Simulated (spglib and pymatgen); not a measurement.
RbTi$_{5}$Se$_{8}$ structure problem

An unreduced description of a crystal follows.

```
RbTi5Se8
1.0
   -6.28508     1.25233     6.58312
    4.47300     1.07828    -8.75653
   -2.46183    -8.50618    -3.97716
Rb Se Ti
1 8 5
Direct
  0.16445   0.66261   0.87957
  0.41927   0.58937   0.73309
  0.25408   0.07477   0.70389
  0.76568   0.92275   0.39985
  0.82420   0.32536   0.20507
  0.90963   0.73585   0.02605
  0.50470   0.99986   0.55407
  0.56322   0.40247   0.35929
  0.07482   0.25045   0.05525
  0.22367   0.87165   0.29765
  0.81251   0.81623   0.18681
  0.51639   0.50899   0.57233
  0.16445   0.16261   0.87957
  0.10523   0.45357   0.46149
```

### Question
Reduce this cell to its standard setting and name the space group.

### Answer
Monoclinic, point group 2/m, Pearson symbol mS28; the primitive cell holds 14 atoms. Sites, in one of the equivalent choices of origin:

Space group C2/m (No. 12); a = 19.0656 Å, b = 3.6659 Å, c = 9.1874 Å, α = 90.00°, β = 104.12°, γ = 90.00°

| atom | site | symmetry | x | y | z |
|---|---|---|---|---|---|
| Rb | 2b | 2/m | 0.0000 | 0.5000 | 0.0000 |
| Ti | 2c | 2/m | 0.5000 | 0.5000 | 0.5000 |
| Ti | 4i | m | 0.3464 | 0.0000 | 0.5056 |
| Ti | 4i | m | 0.2910 | 0.0000 | 0.1498 |
| Se | 4i | m | 0.4268 | 0.0000 | 0.3281 |
| Se | 4i | m | 0.0878 | 0.0000 | 0.3225 |
| Se | 4i | m | 0.3373 | 0.5000 | 0.0030 |
| Se | 4i | m | 0.2399 | 0.0000 | 0.6589 |

Coordinates from mp-975271 of the Materials Project (computed, not measured). (spglib and pymatgen; tolerance 0.01 Å.)
